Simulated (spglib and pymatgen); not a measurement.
**YAlSi in Cmcm**

Space group Cmcm (No. 63); a = 3.9802 Å, b = 10.3386 Å, c = 5.7050 Å, α = 90.00°, β = 90.00°, γ = 90.00°

```csv
atom,site,symmetry,x,y,z
Y,4c,m2m,0.0000,0.6948,0.2500
Al,4a,2/m..,0.0000,0.0000,0.0000
Si,4c,m2m,0.0000,0.4017,0.2500
```

Problem. Generate every atomic position in the conventional cell.

Solution. 12 atoms, in fractional coordinates:

```csv
atom,x,y,z
Y,0.0000,0.3052,0.7500
Y,0.0000,0.6948,0.2500
Y,0.5000,0.1948,0.2500
Y,0.5000,0.8052,0.7500
Al,0.0000,0.0000,0.0000
Al,0.0000,0.0000,0.5000
Al,0.5000,0.5000,0.0000
Al,0.5000,0.5000,0.5000
Si,0.0000,0.4017,0.2500
Si,0.0000,0.5983,0.7500
Si,0.5000,0.0983,0.7500
Si,0.5000,0.9017,0.2500
```

Structure: Materials Project mp-31080, relaxed with DFT. (spglib and pymatgen; tolerance 0.01 Å.)
